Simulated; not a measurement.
Input and output of a self-consistent single point for a (001) slab of Ru (cut from a parent of space group no. 194; 4 atoms in the cell) (unnamed code).

Method: PBE, PAW files (plane waves; the unnamed code).

The change in words: vacuum of 5 angstrom (first run: 14 Å). Reference geometry:
```
CELL_PARAMETERS angstrom
      2.70187     0.00000     0.00000
     -1.35093     2.33989     0.00000
      0.00000     0.00000    20.40070
ATOMIC_POSITIONS crystal
  Ru 0.66667 0.33333 0.34313
  Ru 0.33333 0.66667 0.44771
  Ru 0.66667 0.33333 0.55229
  Ru 0.33333 0.66667 0.65687
```

Reference input (self-consistent single point, DFT, PBE, plane waves, PAW files): basis.ecutwfc = 30.9 Ry; kpoints.mp_grid.grid = 13 13 1; hamiltonian.xc = pbe; hamiltonian.pseudopotentials = {kind: paw} (the program's default PAW files); scf.occupations.method = fermi_dirac; scf.occupations.width = 0.0073 Ry. This run's input differs from it in these lines:

Input for the unnamed code:
```diff
@@ -4,8 +4,8 @@
     - [-1.35093500, 2.33988800, 0.00000000]
-    - [0.00000000, 0.00000000, 20.40070100]
+    - [0.00000000, 0.00000000, 11.40072000]
   atoms:
-    - { symbol: Ru, position: [0.66666700, 0.33333300, 0.34312500] }
-    - { symbol: Ru, position: [0.33333300, 0.66666700, 0.44771000] }
-    - { symbol: Ru, position: [0.66666700, 0.33333300, 0.55229500] }
-    - { symbol: Ru, position: [0.33333300, 0.66666700, 0.65687500] }
+    - { symbol: Ru, position: [0.66666700, 0.33333300, 0.21928400] }
+    - { symbol: Ru, position: [0.33333300, 0.66666700, 0.40643100] }
+    - { symbol: Ru, position: [0.66666700, 0.33333300, 0.59357800] }
+    - { symbol: Ru, position: [0.33333300, 0.66666700, 0.78071600] }
 basis:
```

Output, abridged:

```
SCF iter   1: F=—  HF=-23515.463193 eV  |F-HF|=—  |Δ(HF+E_count)|=         —  Δρ=1.01e-1  dr2=1.06e1  ethr=3.10e-3  ⟨swp⟩=6.2  Hψ=3124  notcnv=0
all-band conjugate gradients solve this SCF's bands
preconditioner: auto → LDOS
SCF iter   2: F=—  HF=-23515.626264 eV  |F-HF|=—  |Δ(HF+E_count)|=   1.63e-1  Δρ=1.02e-1  dr2=9.98e0  ethr=3.10e-3  ⟨swp⟩=3.6  Hψ=2290  notcnv=0
   [... lines left out ...]
SCF iter   6: F=—  HF=-23512.918823 eV  |F-HF|=—  |Δ(HF+E_count)|=   4.72e-4  Δρ=4.12e-4  dr2=1.14e-4  ethr=1.17e-6  ⟨swp⟩=2.7  Hψ=1441  notcnv=0
SCF iter   7: F=—  HF=-23512.918937 eV  |F-HF|=—  |Δ(HF+E_count)|=   1.14e-4  Δρ=1.01e-4  dr2=1.06e-5  ethr=1.78e-7  ⟨swp⟩=2.0  Hψ=1163  notcnv=0
SCF iter   8: F=—  HF=-23512.918904 eV  |F-HF|=—  |Δ(HF+E_count)|=   3.32e-5  Δρ=2.80e-5  dr2=4.09e-7  ethr=1.66e-8  ⟨swp⟩=2.0  Hψ=1106  notcnv=0
SCF iter   9: F=-23512.918905 eV  HF=-23512.918905 eV  |F-HF|=2.53e-8  |Δ(HF+E_count)|=   4.47e-7  Δρ=7.12e-6  dr2=3.72e-8  ethr=1.56e-10  ⟨swp⟩=7.0  Hψ=3721  notcnv=0
SCF 1 converged in 9 iterations: F = -23512.918905 eV  dr2 = 3.72e-8
Free energy (F): -23512.918905 eV
Internal energy: -23512.758828 eV  (E = F + TS)
E sigma→0 (E₀):  -23512.838866 eV
Entropy (-TS):   -0.160077 eV (-40.019 meV/atom)
Fermi energy:    16.489349 eV
--- Forces (eV/Å), atoms counted from 1 ---
  atom   1  Ru     0.00000000     0.00000000     0.42035951
  atom   2  Ru    -0.00000000     0.00000000    -0.61539109
  atom   3  Ru     0.00000000    -0.00000000     0.61539109
  atom   4  Ru    -0.00000000    -0.00000000    -0.42035951
--- Stress (GPa, compression-positive) ---
       -3.190932       0.000000       0.000000
        0.000000      -3.190932      -0.000000
        0.000000      -0.000000      -5.028389
  P = ⅓ Tr σ = -3.8034 GPa (-38.034 kbar)
  The stress holds the Pulay correction. Without it, at fixed plane waves, as pw.x and ABINIT print it: P = -3.9691 GPa
```

The run converged in 9 iterations. Against the reference run the free energy drops by 5.3 meV/atom and the largest force goes from 0.583 to 0.615 eV/Å.

The starting cell has typed, rounded lattice constants, without a prior relaxation at this level. The slab is cut from that crystal, and its faces are unrelaxed. Its lattice was rescaled by up to half a per cent. Spin polarisation is off.
